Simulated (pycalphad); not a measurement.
**Effect of Li content in Al-Li-Cu**

CALPHAD calculation (pycalphad, COST 507 light-alloy database (1999)), 1 atm. These are 1990s assessments: newer ones move some temperatures and phases. Phase fractions are per mole of atoms.

| alloy | liquidus (K) | first solid | solidus (K) | phases at 520 K |
|---|---|---|---|---|
| Al-0.06Li-15.19Cu (at.%) | 838 | FCC_A1 | 820 | FCC_A1 0.54, ALCU_THETA 0.46 |
| Al-0.22Li-15.19Cu (at.%) | 838 | FCC_A1 | 818 | FCC_A1 0.54, ALCU_THETA 0.44, ALCULI_TB 0.02 |
| Al-0.33Li-15.19Cu (at.%) | 837 | FCC_A1 | 817 | FCC_A1 0.54, ALCU_THETA 0.42, ALCULI_TB 0.03 |
| Al-0.44Li-15.19Cu (at.%) | 837 | FCC_A1 | 816 | FCC_A1 0.54, ALCU_THETA 0.41, ALCULI_TB 0.05 |
| Al-0.66Li-15.19Cu (at.%) | 837 | FCC_A1 | 814 | FCC_A1 0.54, ALCU_THETA 0.38, ALCULI_TB 0.07 |

Database names, with the compositions (at.%) that they take in these runs: ALCU_THETA: Al 67 Cu 32; ALCULI_TB: Al 60 Cu 32 Li 8. FCC_A1 is fcc.
